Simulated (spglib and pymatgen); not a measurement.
Simulated powder pattern, Cu Kα1, λ = 1.54056 Å (kinematic, ideal powder, no thermal factors, no anomalous dispersion; the 14 strongest lines at most, above 1 %, up to 2θ = 90°):

```json
[
 {"2θ (°)": "10.66", "I/Imax (%)": "14"},
 {"2θ (°)": "23.85", "I/Imax (%)": "32"},
 {"2θ (°)": "28.46", "I/Imax (%)": "21"},
 {"2θ (°)": "30.37", "I/Imax (%)": "96"},
 {"2θ (°)": "30.93", "I/Imax (%)": "100"},
 {"2θ (°)": "32.27", "I/Imax (%)": "12"},
 {"2θ (°)": "32.37", "I/Imax (%)": "57"},
 {"2θ (°)": "41.05", "I/Imax (%)": "24"},
 {"2θ (°)": "44.98", "I/Imax (%)": "19"},
 {"2θ (°)": "46.61", "I/Imax (%)": "32"},
 {"2θ (°)": "48.83", "I/Imax (%)": "15"},
 {"2θ (°)": "59.81", "I/Imax (%)": "19"},
 {"2θ (°)": "61.13", "I/Imax (%)": "18"},
 {"2θ (°)": "86.08", "I/Imax (%)": "12"}
]
```

**Question.** Pick the candidate that matches the pattern.
A) Sr5Sb3, P6₃/mcm (No. 193), a = b = 9.5721 Å, c = 7.4542 Å, α = β = 90.00°, γ = 120.00°
B) SrSb2, P2₁/m (No. 11), a = 4.9213 Å, b = 4.3604 Å, c = 9.3297 Å, α = γ = 90.00°, β = 102.08°
C) Sr2Sb, I4/mmm (No. 139), a = b = 5.0547 Å, c = 17.8349 Å, α = β = γ = 90.00°

**Answer.** A, Sr5Sb3, P6₃/mcm (No. 193), a = b = 9.5721 Å, c = 7.4542 Å, α = β = 90.00°, γ = 120.00°

Other candidates: SrSb2, DFT-relaxed, Materials Project mp-10636; Sr2Sb, DFT-relaxed, Materials Project mp-15624.

The structure is the DFT-relaxed one (GGA, GGA+U or r2SCAN) of Materials Project entry mp-2585. (spglib and pymatgen; tolerance 0.01 Å.)
